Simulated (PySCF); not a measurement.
Gas-phase reaction: Sb₄ + 6 C₂H₆ = 4 Sb(CH₃)₃

Computed with PySCF (xtb for GFN2) and rigid-rotor harmonic-oscillator thermochemistry at 1 bar. † marks an energy on the PBE0/def2-TZVP geometry and frequencies; other levels use their own. MP2 freezes the core. All species are closed-shell singlets. Sb: scalar-relativistic def2 core potential, no spin-orbit coupling. MP2 isn't extrapolated to the basis-set limit.

| level | ΔH°(298 K), kJ |
|---|---|
| GFN2-xTB | … |
| MP2/def2-SVP† | … |
| PBE/def2-SVP | 488 |
| PBE0/def2-SVP† | … |
| PBE0/def2-TZVP | 431 |
| LDA/def2-TZVP† | 376 |

Question: Complete the blanks.

Answer: 
- GFN2-xTB, ΔH°(298 K), kJ: 540
- MP2/def2-SVP†, ΔH°(298 K), kJ: 557
- PBE0/def2-SVP†, ΔH°(298 K), kJ: 505
